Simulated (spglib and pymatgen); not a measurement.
ZrV₂ structure problem

ZrV₂: cubic, a = 7.3348 Å, b = 7.3348 Å, c = 7.3348 Å, α = 90.00°, β = 90.00°, γ = 90.00°.

Give the spacings of the planes (0 3 -2) and (-2 1 3) and the angle between them.

d(0 3 -2) = 2.034 Å, d(-2 1 3) = 1.960 Å, angle between normals 102.8°; both lie in the zone [11 4 6].

Give the spacings of the planes (-1 3 0) and (100) and the angle between them.

d(-1 3 0) = 2.319 Å, d(100) = 7.335 Å, angle between normals 108.4°; both lie in the zone [0 0 -1].

Compute d for (101) and (-1 0 3) and their interplanar angle.

d(101) = 5.186 Å, d(-1 0 3) = 2.319 Å, angle between normals 63.4°; both lie in the zone [0 -1 0].

Structure: Materials Project mp-258, relaxed with DFT. Analysis: spglib and pymatgen, 0.01 Å.
